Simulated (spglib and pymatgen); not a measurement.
PrPdPb in P-62m

Space group P-62m (No. 189); a = 7.8336 Å, b = 7.8336 Å, c = 4.1438 Å, α = 90.00°, β = 90.00°, γ = 120.00°

```
atom  site  symmetry       x       y       z
----  ----  --------  ------  ------  ------
Pr      3g       m2m  0.4092  0.4092  0.5000
Pd      2c      -6..  0.3333  0.6667  0.0000
Pd      1b      -62m  0.0000  0.0000  0.5000
Pb      3f       m2m  0.0000  0.2561  0.0000
```

### Question
Describe the stacking of atomic layers parallel to (110) and the surface mesh of an ideal cut.

### Answer
Surface mesh 4.144 Å × 13.568 Å, angle 90.0°, area 56.22 Å². The stacking repeats (up to a lateral shift) every 3.917 Å. Layers (atoms within 0.1 Å grouped), per mesh:

| layer | height (Å) | atoms | gap to next (Å) |
|---|---|---|---|
| 1 | 0.00 | Pb2 | 0.91 |
| 2 | 0.91 | Pb | 0.40 |
| 3 | 1.31 | Pr2 | 0.89 |
| 4 | 2.20 | Pr | 0.71 |
| 5 | 2.91 | Pd3 | 1.00 |

Coordinates from mp-1095120 of the Materials Project (computed, not measured). By spglib and pymatgen, symprec 0.01 Å.
